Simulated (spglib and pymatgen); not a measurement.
NdAlO$_{3}$ structure problem

```cif
data_AlNdO3
_chemical_formula_sum 'Nd1 Al1 O3'
_space_group_name_H-M_alt 'Pm-3m'
_space_group_IT_number 221
_space_group_name_Hall '-P 4 2 3'
_cell_length_a 3.73531
_cell_length_b 3.73531
_cell_length_c 3.73531
_cell_angle_alpha 90.000
_cell_angle_beta 90.000
_cell_angle_gamma 90.000
loop_
_atom_site_label
_atom_site_type_symbol
_atom_site_symmetry_multiplicity
_atom_site_Wyckoff_symbol
_atom_site_fract_x
_atom_site_fract_y
_atom_site_fract_z
_atom_site_occupancy
Nd1 Nd 1 b 0.50000 0.50000 0.50000 1
Al1 Al 1 a 0.00000 0.00000 0.00000 1
O1 O 3 d 0.00000 0.00000 0.50000 1
```

### Question
List the strongest reflections for neutron radiation (λ = 1.5401 Å).

### Answer
Simulated powder pattern, neutron, λ = 1.5401 Å (kinematic, ideal powder, no thermal factors, coherent scattering alone; the 30 strongest lines at most, above 1 %, up to 2θ = 90°):

| 2θ (°) | d (Å) | I/Imax (%) | hkl |
|---|---|---|---|
| 33.90 | 2.641 | 12 | (110) |
| 41.84 | 2.157 | 89 | (111) |
| 48.70 | 1.868 | 89 | (200) |
| 60.66 | 1.525 | 8.8 | (211) |
| 71.34 | 1.321 | 100 | (220) |
| 81.37 | 1.181 | 6.0 | (310) |
| 86.27 | 1.126 | 93 | (311) |

Coordinates from mp-14254 of the Materials Project (computed, not measured). By spglib and pymatgen, symprec 0.01 Å.
